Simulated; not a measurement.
Some atoms of an NVE trajectory of SiC (zinc blende; 3C polytype), cell Si32C32, begun in the crystal structure [in the run: it stayed crystalline; mean temperature 2164 K (target 2250 K); density 3.02 g/cm³, volume +6 % from the start crystal's; mean pressure -1.0 GPa against a target of 0]; time step 1.0 fs, velocity Verlet. Computed with PBE (plane waves, PAW). On the run's last frame a denser k-mesh moved the forces by 0.089 eV/Å rms, the static pressure by 0.04 GPa and the free energy by -58 meV/atom, which is about how far such values are converged.

```json
[
 {"atom": "C3", "mass (u)": "12.011", "x y z (Å)": "3.49802 1.52204 1.71960", "v (Å/fs)": "-0.008843 0.012553 0.021861", "F (eV/Å)": "-0.5002 -4.0651 -2.2741"},
 {"atom": "Si13", "mass (u)": "28.085", "x y z (Å)": "-0.02890 0.13072 4.69743", "v (Å/fs)": "0.004297 0.005796 -0.016180", "F (eV/Å)": "0.7404 -1.2759 1.8621"},
 {"atom": "Si39", "mass (u)": "28.085", "x y z (Å)": "6.63488 -0.03434 2.61039", "v (Å/fs)": "0.002329 -0.000329 0.006769", "F (eV/Å)": "0.7510 2.8066 0.5522"},
 {"atom": "C43", "mass (u)": "12.011", "x y z (Å)": "7.95808 1.19939 5.93657", "v (Å/fs)": "-0.013890 -0.001069 0.012958", "F (eV/Å)": "-1.1869 -0.0512 -0.2236"},
 {"atom": "Si47", "mass (u)": "28.085", "x y z (Å)": "6.78175 0.14550 6.92206", "v (Å/fs)": "0.000328 -0.003467 0.002088", "F (eV/Å)": "0.9375 0.2419 3.4179"},
 {"atom": "C58", "mass (u)": "12.011", "x y z (Å)": "5.42764 8.29182 6.01719", "v (Å/fs)": "-0.001036 -0.007252 -0.006146", "F (eV/Å)": "1.5710 -3.1033 -0.7856"}
]
```

### Question
Give their positions one step later.

### Answer
x' = x + vΔt + FΔt²/(2m), with 1 eV/(Å·u) = 0.0096485 Å/fs².
```csv
atom,x' y' z' (Å)
C3,3.48897 1.53296 1.74055
Si13,-0.02448 0.13629 4.68157
Si39,6.63734 -0.03419 2.61726
C43,7.94372 1.19830 5.94944
Si47,6.78224 0.14207 6.92473
C58,5.42724 8.28332 6.01072
```
